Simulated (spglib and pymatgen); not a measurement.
## Zn$_{11}$Ir$_{2}$ structure problem

Zn₁₁Ir₂: cubic, a = 9.0307 Å, b = 9.0307 Å, c = 9.0307 Å, α = 90.00°, β = 90.00°, γ = 90.00°.

Task: Give the spacings of the planes (013) and (3 3 -2) and the angle between them.

Result: d(013) = 2.856 Å, d(3 3 -2) = 1.925 Å, angle between normals 101.7°; both lie in the zone [-11 9 -3].

Task: Give the spacings of the planes (0 3 -2) and (3 -2 3) and the angle between them.

Result: d(0 3 -2) = 2.505 Å, d(3 -2 3) = 1.925 Å, angle between normals 135.2°; both lie in the zone [5 -6 -9].

Task: Compute d for (3 0 -2) and (121) and their interplanar angle.

Result: d(3 0 -2) = 2.505 Å, d(121) = 3.687 Å, angle between normals 83.5°; both lie in the zone [4 -5 6].

Coordinates from mp-30747 of the Materials Project (computed, not measured). By spglib and pymatgen, symprec 0.01 Å.
